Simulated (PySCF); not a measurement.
Gas-phase reaction: 3 SiH3 + SiH = 2 Si2H5

Energies from PySCF, thermal terms from the rigid-rotor harmonic-oscillator model, ideal gas at 1 bar. † marks an energy on the PBE0/def2-TZVP geometry and frequencies; other levels use their own. MP2 and CCSD(T) freeze the core. 6-31G* has spherical d functions here. Open shells (unrestricted): SiH3 (multiplicity 2), SiH (multiplicity 2, electronic degeneracy 4), Si2H5 (multiplicity 2). Spin-orbit splitting is ignored; it lowers the true energy and changes the entropy of SiH. B3LYP is the form with VWN-RPA correlation. Si2H5: computed as isolated molecules; such fragments, hydroxides, amides, oligomers or adducts are transient or little studied in the gas. MP2 isn't extrapolated to the basis-set limit; its ΔH°(298 K) is -472.4 kJ in def2-SVP and -501.8 kJ in def2-TZVPP. CCSD(T) isn't extrapolated to the basis-set limit; its ΔH°(298 K) is -459.5 kJ in def2-SVP and -488.9 kJ in def2-TZVPP. The harmonic model lacks anharmonicity and excited electronic states, which grow with temperature; levels with a mode under 35 cm⁻¹ are left out. Internal rotation in Si2H5 is treated as a harmonic vibration of one conformer, which makes the entropy rough. Warning, large T1 diagnostic: SiH (CCSD(T)/def2-TZVPP†).

```json
[
 {"level": "B3LYP/6-31G*", "ΔE electronic, kJ": "-491", "ΔH°(298 K), kJ": "-471", "ΔS°(298 K), J/K": "-266", "ΔG°(1400 K), kJ": "-116"},
 {"level": "BLYP/def2-TZVP†", "ΔE electronic, kJ": "-474", "ΔH°(298 K), kJ": "-455", "ΔS°(298 K), J/K": "-265", "ΔG°(1400 K), kJ": "-101"},
 {"level": "CCSD(T)/def2-TZVPP†", "ΔE electronic, kJ": "-508", "ΔH°(298 K), kJ": "-489", "ΔS°(298 K), J/K": "-265", "ΔG°(1400 K), kJ": "-135"},
 {"level": "HF/def2-TZVP†", "ΔE electronic, kJ": "-397", "ΔH°(298 K), kJ": "-378", "ΔS°(298 K), J/K": "-265", "ΔG°(1400 K), kJ": "-24"},
 {"level": "M06-2X/def2-TZVP†", "ΔE electronic, kJ": "-509", "ΔH°(298 K), kJ": "-490", "ΔS°(298 K), J/K": "-265", "ΔG°(1400 K), kJ": "-137"},
 {"level": "MP2/def2-SVP†", "ΔE electronic, kJ": "-491", "ΔH°(298 K), kJ": "-472", "ΔS°(298 K), J/K": "-265", "ΔG°(1400 K), kJ": "-119"},
 {"level": "MP2/def2-TZVPP†", "ΔE electronic, kJ": "-521", "ΔH°(298 K), kJ": "-502", "ΔS°(298 K), J/K": "-265", "ΔG°(1400 K), kJ": "-148"},
 {"level": "PBE/def2-TZVP†", "ΔE electronic, kJ": "-525", "ΔH°(298 K), kJ": "-506", "ΔS°(298 K), J/K": "-265", "ΔG°(1400 K), kJ": "-153"},
 {"level": "PBE0/def2-TZVP", "ΔE electronic, kJ": "-529", "ΔH°(298 K), kJ": "-510", "ΔS°(298 K), J/K": "-265", "ΔG°(1400 K), kJ": "-156"},
 {"level": "r2SCAN/def2-TZVP†", "ΔE electronic, kJ": "-531", "ΔH°(298 K), kJ": "-512", "ΔS°(298 K), J/K": "-265", "ΔG°(1400 K), kJ": "-158"}
]
```
ΔH° is lowest at r2SCAN/def2-TZVP† and highest at HF/def2-TZVP†. No reference value is set beside these.
